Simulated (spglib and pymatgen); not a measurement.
Here is the system:

```xyz
16
Lattice="-3.7601 3.7601 6.5913 3.7601 -3.7601 6.5913 3.7601 3.7601 -6.5913" Properties=species:S:1:pos:R:3 pbc="T T T"
Er     0.0000     0.0000     6.5913
Er     0.0000     0.0000     0.0000
Er     4.9373     1.1772     1.7909
Er    -1.1772     2.5830     4.8005
Er     2.5830     1.1772     8.3822
Er     1.1772     2.5830    -1.7909
Er    -1.1772     2.5830     8.3822
Er     4.9373     1.1772    -1.7909
Er     1.1772     2.5830     1.7909
Er     2.5830     1.1772     4.8005
Ni     0.9842     4.7443     0.0000
Ni     2.7760    -0.9842     6.5913
Ni     2.7760     0.9842     0.0000
Ni     0.9842     2.7760     6.5913
Sb     0.0000     0.0000     9.8870
Sb     0.0000     0.0000     3.2957
```

Question: Determine the space group and list the independent atoms.

Answer: Tetragonal, point group 4/mmm, Pearson symbol tI32; the primitive cell holds 16 atoms. Sites, in one of the equivalent choices of origin:

Space group I4/mcm (No. 140); a = 7.5203 Å, b = 7.5203 Å, c = 13.1827 Å, α = 90.00°, β = 90.00°, γ = 90.00°

```tsv
atom	site	symmetry	x	y	z
Er	4c	4/m..	0.0000	0.0000	0.0000
Er	16l	..m	0.1565	0.3435	0.1359
Ni	8h	m.2m	0.3691	0.1309	0.0000
Sb	4a	422	0.0000	0.0000	0.2500
```

Coordinates from mp-1213207 of the Materials Project (computed, not measured). Analysis: spglib and pymatgen, 0.01 Å.
